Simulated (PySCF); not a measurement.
Gas-phase reaction: 2 SiHF₂ + 3 O ⇌ SiF₂(OH)₂ + SiOF₂

Energies from PySCF, thermal terms from the rigid-rotor harmonic-oscillator model, ideal gas at 1 bar. † marks an energy on the PBE0/def2-TZVP geometry and frequencies; other levels use their own. MP2 and CCSD(T) freeze the core. 6-31G* has spherical d functions here. Open shells (unrestricted): SiHF₂ (multiplicity 2), O (multiplicity 3); the rest are closed-shell singlets. Spin-orbit splitting is ignored; it lowers the true energy and changes the entropy of O. B3LYP is the form with VWN-RPA correlation. SiHF₂, SiF₂(OH)₂, SiOF₂: computed as isolated molecules; such fragments, hydroxides, amides, oligomers or adducts are transient or little studied in the gas. MP2 isn't extrapolated to the basis-set limit. CCSD(T) isn't extrapolated to the basis-set limit.

| level | ΔH°(298 K), kJ |
|---|---|
| B3LYP/6-31G* | ___ |
| CCSD(T)/def2-TZVPP† | -1881 |
| MP2/def2-TZVPP† | ___ |
| PBE/def2-SVP | -1915 |
| PBE0/def2-QZVP† | -1877 |
| LDA/def2-TZVP† | ___ |

Q: Fill in the missing entries.

A: 
- B3LYP/6-31G*, ΔH°(298 K), kJ: -1794
- MP2/def2-TZVPP†, ΔH°(298 K), kJ: -2008
- LDA/def2-TZVP†, ΔH°(298 K), kJ: -2287
